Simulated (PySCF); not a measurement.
Gas-phase reaction: Sb₂ + 3 H₂ ⇌ 2 SbH₃

Method: PySCF energies (xtb for GFN2) plus ideal-gas RRHO corrections (1 bar). † marks an energy on the PBE0/def2-TZVP geometry and frequencies; other levels use their own. MP2 and CCSD(T) freeze the core. All species are closed-shell singlets. B3LYP is the form with VWN-RPA correlation. Sb: scalar-relativistic def2 core potential, no spin-orbit coupling. MP2 isn't extrapolated to the basis-set limit; its ΔH°(298 K) is 57.4 kJ in def2-SVP and 63.8 kJ in def2-TZVPP. CCSD(T) isn't extrapolated to the basis-set limit; its ΔH°(298 K) is 19.1 kJ in def2-SVP and 7.3 kJ in def2-TZVPP. The harmonic model lacks anharmonicity and excited electronic states, which grow with temperature; levels with a mode under 35 cm⁻¹ are left out.

ΔH° and ΔS° at 298 K: B3LYP/def2-TZVP† 6 kJ, -182 J/K; CCSD(T)/def2-TZVPP† 7 kJ, -182 J/K; GFN2-xTB -25 kJ, -185 J/K; M06-2X/def2-TZVP† -5 kJ, -182 J/K; MP2/def2-TZVPP† 64 kJ, -182 J/K.

Q: With the heat capacities included, give log10 K (1 bar) at 500, 600, 1400, 2000, 2500 K from B3LYP/def2-TZVP†, CCSD(T)/def2-TZVPP†, GFN2-xTB, M06-2X/def2-TZVP†, MP2/def2-TZVPP†.

A: 
| T (K) | B3LYP/def2-TZVP† | CCSD(T)/def2-TZVPP† | GFN2-xTB | M06-2X/def2-TZVP† | MP2/def2-TZVPP† |
|---|---|---|---|---|---|
| 500 | -10.4 | -10.5 | -7.3 | -9.2 | -16.4 |
| 600 | -10.4 | -10.5 | -7.8 | -9.4 | -15.4 |
| 1400 | -10.4 | -10.5 | -9.3 | -10.0 | -12.6 |
| 2000 | -10.3 | -10.3 | -9.5 | -10.0 | -11.8 |
| 2500 | -10.2 | -10.2 | -9.5 | -10.0 | -11.4 |
